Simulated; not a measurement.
**Convergence series on K₃MnH₅ (I4/mcm, 18 atoms in the cell)**

```
K3MnH5
1.0
   -3.86712     3.86712     5.86958
    3.86712    -3.86712     5.86958
    3.86712     3.86712    -5.86958
K Mn H
6 2 10
Direct
  0.18635   0.68635   0.87270
  0.81365   0.31365   0.12730
  0.68635   0.81365   0.50000
  0.31365   0.18635   0.50000
  0.25000   0.25000   0.00000
  0.75000   0.75000   0.00000
  0.25000   0.75000   0.50000
  0.75000   0.25000   0.50000
  0.46964   0.96964   0.75494
  0.53036   0.03036   0.24506
  0.96964   0.21470   0.50000
  0.03036   0.78530   0.50000
  0.21470   0.71470   0.24506
  0.78530   0.28530   0.75494
  0.71470   0.46964   0.50000
  0.28530   0.53036   0.50000
  0.50000   0.50000   0.00000
  0.00000   0.00000   0.00000
```
Moments meant for the start (each program seeds them in its own way; μB, in the order of the atoms K K K K K K Mn Mn H H H H H H H H H H): 0.0 0.0 0.0 0.0 0.0 0.0 4.0 4.0 0.0 0.0 0.0 0.0 0.0 0.0 0.0 0.0 0.0 0.0.

Method of the run: PBEsol, default PAW files made with PBE (plane waves).

The starting cell comes from a database of computed structures (which also holds hypothetical and non-ambient phases and stackings), without a prior relaxation at this level. Its lattice was rescaled by a random factor within 2.5 % of one. The magnetic order is the one reached from the typed start; others were not searched systematically. The program warned that, by what it read of turns of the moments, another magnetic order lies lower. The program's pressure includes its estimate of the finite-basis (Pulay) stress.

Held fixed: basis.ecutwfc = 420 eV; hamiltonian.xc = pbesol; hamiltonian.pseudopotentials = {kind: paw} (the program's default PAW files); magnetization.spin_polarized = true; scf.occupations.method = fermi_dirac; scf.occupations.width = 0.05 eV.

ΔF is the free energy per atom less that of the last row (8 8 8).

The series runs over kpoints.mp_grid.grid = 1 1 1; 2 2 2; 3 3 3; 4 4 4; 5 5 5; 6 6 6; 7 7 7; 8 8 8.

Q: From which setting on does the pressure stay within 0.1 GPa of the last one?

A: From kpoints.mp_grid.grid = 2 2 2 on; the one before it is off by 0.82 GPa. The value it settles on is -1.57 GPa at this level of theory and with the other settings as held.

Q: From which setting on does the energy stay within 0.5 meV/atom of the last one?

A: From kpoints.mp_grid.grid = 2 2 2 on; the one before it is off by 51 meV/atom.

```json
[
 {"kpoints.mp_grid.grid": "1 1 1", "ΔF (meV/atom)": "50.9", "pressure (GPa)": "-0.75", "largest force (eV/Å)": "0.120", "size of the net moment (μB/atom)": "0.56", "k-points": "1", "rough core time (s)": "6"},
 {"kpoints.mp_grid.grid": "2 2 2", "ΔF (meV/atom)": "0.14", "pressure (GPa)": "-1.57", "largest force (eV/Å)": "0.152", "size of the net moment (μB/atom)": "0.56", "k-points": "4", "rough core time (s)": "20"},
 {"kpoints.mp_grid.grid": "3 3 3", "ΔF (meV/atom)": "0.00", "pressure (GPa)": "-1.57", "largest force (eV/Å)": "0.153", "size of the net moment (μB/atom)": "0.56", "k-points": "6", "rough core time (s)": "30"},
 {"kpoints.mp_grid.grid": "4 4 4", "ΔF (meV/atom)": "0.00", "pressure (GPa)": "-1.57", "largest force (eV/Å)": "0.153", "size of the net moment (μB/atom)": "0.56", "k-points": "13", "rough core time (s)": "60"},
 {"kpoints.mp_grid.grid": "5 5 5", "ΔF (meV/atom)": "0.00", "pressure (GPa)": "-1.57", "largest force (eV/Å)": "0.153", "size of the net moment (μB/atom)": "0.56", "k-points": "18", "rough core time (s)": "80"},
 {"kpoints.mp_grid.grid": "6 6 6", "ΔF (meV/atom)": "0.00", "pressure (GPa)": "-1.57", "largest force (eV/Å)": "0.153", "size of the net moment (μB/atom)": "0.56", "k-points": "30", "rough core time (s)": "100"},
 {"kpoints.mp_grid.grid": "7 7 7", "ΔF (meV/atom)": "0.00", "pressure (GPa)": "-1.57", "largest force (eV/Å)": "0.153", "size of the net moment (μB/atom)": "0.56", "k-points": "40", "rough core time (s)": "200"},
 {"kpoints.mp_grid.grid": "8 8 8", "ΔF (meV/atom)": "0.00", "pressure (GPa)": "-1.57", "largest force (eV/Å)": "0.153", "size of the net moment (μB/atom)": "0.56", "k-points": "59", "rough core time (s)": "300"}
]
```

Keys are those of the program.
